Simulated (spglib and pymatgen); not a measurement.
Simulated powder pattern, Co Kα, λ = 1.79026 Å (kinematic, ideal powder, no thermal factors, no anomalous dispersion; the 14 strongest lines at most, above 1 %, up to 2θ = 90°):

```tsv
2θ (°)	I/Imax (%)
28.36	49
28.82	52
35.42	48
37.13	21
39.04	66
44.32	21
44.36	100
44.63	17
52.97	21
54.06	23
65.35	14
66.31	16
73.55	21
79.10	13
```

Problem. Which structure gives this pattern?
A) Pr2SO2, P-3m1 (No. 164), a = b = 4.0079 Å, c = 6.8797 Å, α = β = 90.00°, γ = 120.00°
B) PrSF, P4/nmm, origin choice 1 (No. 129), a = b = 3.9813 Å, c = 6.9619 Å, α = β = γ = 90.00°
C) LaAsS, Pnma (No. 62), a = 17.7883 Å, b = 3.9773 Å, c = 4.0749 Å, α = β = γ = 90.00°
D) PrAsS, Pnma (No. 62), a = 17.6551 Å, b = 3.9391 Å, c = 4.0141 Å, α = β = γ = 90.00°

Solution. D, PrAsS, Pnma (No. 62), a = 17.6551 Å, b = 3.9391 Å, c = 4.0141 Å, α = β = γ = 90.00°

Other candidates: PrSF, DFT-relaxed, Materials Project mp-3992; Pr2SO2, DFT-relaxed, Materials Project mp-3236; LaAsS, DFT-relaxed, Materials Project mp-1103471.

Structure: Materials Project mp-1101752, relaxed with DFT. Worked out with spglib and pymatgen to 0.01 Å.
